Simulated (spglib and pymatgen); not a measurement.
# LiY(TlCl3)2 structure problem

Space group Fm-3m (No. 225); a = b = c = 10.3802 Å, α = β = γ = 90.00°

| atom | site | symmetry | x | y | z |
|---|---|---|---|---|---|
| Li | 4b | m-3m | 0.5000 | 0.5000 | 0.5000 |
| Y | 4a | m-3m | 0.0000 | 0.0000 | 0.0000 |
| Tl | 8c | -43m | 0.2500 | 0.2500 | 0.2500 |
| Cl | 24e | 4m.m | 0.0000 | 0.0000 | 0.2531 |

Problem. Compute the powder pattern for Ag Kα radiation (λ = 0.560885 Å).

Solution. Simulated powder pattern, Ag Kα, λ = 0.560885 Å (kinematic, ideal powder, no thermal factors, no anomalous dispersion; the 30 strongest lines at most, above 1 %, up to 2θ = 30°):

```
2θ (°)  d (Å)  I/Imax (%)          hkl
------  -----  ----------  -----------
5.36    5.993         7.6        (111)
6.19    5.190          30        (200)
8.77    3.670         100        (220)
10.28   3.130         5.8        (311)
10.74   2.996          64        (222)
12.41   2.595          61        (400)
13.53   2.381         3.3        (331)
13.88   2.321          21        (420)
15.21   2.119          54        (422)
16.14   1.998         2.1  (511)+(333)
17.58   1.835          47        (440)
18.39   1.755         2.2        (531)
18.66   1.730          13  (442)+(600)
19.68   1.641          27        (620)
20.65   1.565          31        (622)
21.58   1.498          17        (444)
22.25   1.454         1.3  (711)+(551)
22.47   1.439         6.2        (640)
23.33   1.387          33        (642)
23.95   1.351         1.8  (731)+(553)
24.96   1.298         8.3        (800)
25.75   1.259         8.4  (820)+(644)
26.51   1.223          17  (822)+(660)
27.25   1.191          14        (662)
27.97   1.161          23        (840)
28.67   1.133         6.1        (842)
29.36   1.107         8.3        (664)
```

Coordinates from mp-1139958 of the Materials Project (computed, not measured). (spglib and pymatgen; tolerance 0.01 Å.)
